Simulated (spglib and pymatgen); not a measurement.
```cif
data_Cu4Si4Zr4
_chemical_formula_sum 'Zr4 Si4 Cu4'
_space_group_name_H-M_alt 'Pnma'
_space_group_IT_number 62
_space_group_name_Hall '-P 2ac 2n'
_cell_length_a 6.51217
_cell_length_b 3.92391
_cell_length_c 7.24547
_cell_angle_alpha 90.000
_cell_angle_beta 90.000
_cell_angle_gamma 90.000
loop_
_atom_site_label
_atom_site_type_symbol
_atom_site_symmetry_multiplicity
_atom_site_Wyckoff_symbol
_atom_site_fract_x
_atom_site_fract_y
_atom_site_fract_z
_atom_site_occupancy
Zr1 Zr 4 c 0.00784 0.25000 0.80472 1
Si1 Si 4 c 0.28110 0.25000 0.09870 1
Cu1 Cu 4 c 0.17318 0.25000 0.42252 1
```

Question: Describe the stacking of atomic layers parallel to (010) and the surface mesh of an ideal cut.

Answer: Surface mesh 6.512 Å × 7.245 Å, angle 90.0°, area 47.18 Å². The stacking repeats (up to a lateral shift) every 3.924 Å. Layers (atoms within 0.1 Å grouped), per mesh:

| layer | height (Å) | atoms | gap to next (Å) |
|---|---|---|---|
| 1 | 0.00 | Cu2 Si2 Zr2 | 1.96 |
| 2 | 1.96 | Cu2 Si2 Zr2 | 1.96 |

Coordinates from mp-22522 of the Materials Project (computed, not measured). (spglib and pymatgen; tolerance 0.01 Å.)
